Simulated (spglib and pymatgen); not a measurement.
```cif
data_Br6Ca2Rb2
_chemical_formula_sum 'Rb2 Ca2 Br6'
_space_group_name_H-M_alt 'Cm'
_space_group_IT_number 8
_space_group_name_Hall 'C -2y'
_cell_length_a 8.12008
_cell_length_b 8.12378
_cell_length_c 5.74043
_cell_angle_alpha 90.000
_cell_angle_beta 90.088
_cell_angle_gamma 90.000
loop_
_space_group_symop_operation_xyz
  'x, y, z'
  'x, -y, z'
  'x+1/2, y+1/2, z'
  'x+1/2, -y+1/2, z'
loop_
_atom_site_label
_atom_site_type_symbol
_atom_site_symmetry_multiplicity
_atom_site_Wyckoff_symbol
_atom_site_fract_x
_atom_site_fract_y
_atom_site_fract_z
_atom_site_occupancy
Rb1 Rb 2 a 0.49836 0.50000 0.99810 1
Ca1 Ca 2 a 0.49515 0.00000 0.48301 1
Br1 Br 4 b 0.24703 0.24857 0.48582 1
Br2 Br 2 a 0.00770 0.50000 0.98396 1
```

Decompose the zone-centre vibrations into irreducible representations and say which are IR or Raman active.

Point group m, 5 atoms in the primitive cell, 15 modes. Γ = 9A' + 6A''. Acoustic: 2A' + A''. IR active: 7A' + 5A''. Raman active: 7A' + 5A''. Silent: none. (Labels as in phonopy's character tables, standard setting.)

Can this crystal be polar, piezoelectric or chiral, and how many independent tensor components has it?


```
Quantity                                                                                                    Result
------------------------  ----------------------------------------------------------------------------------------
Point group                                                                                                      m
Centre of inversion                                                                                             no
Chiral (Sohncke) group                                                                                          no
Spontaneous polarisation                                                                  allowed, components x, z
Dielectric tensor                                                       4 independent; non-zero ε11, ε22, ε33, ε13
Piezoelectric tensor                     10 independent; non-zero d11, d12, d13, d15, d24, d26, d31, d32, d33, d35
Elastic tensor            13 independent; non-zero C11, C12, C13, C15, C22, C23, C25, C33, C35, C44, C46, C55, C66
```

(Cartesian frame: b along y, a along x; Voigt indices.)

Coordinates from mp-998198 of the Materials Project (computed, not measured). By spglib and pymatgen, symprec 0.01 Å.
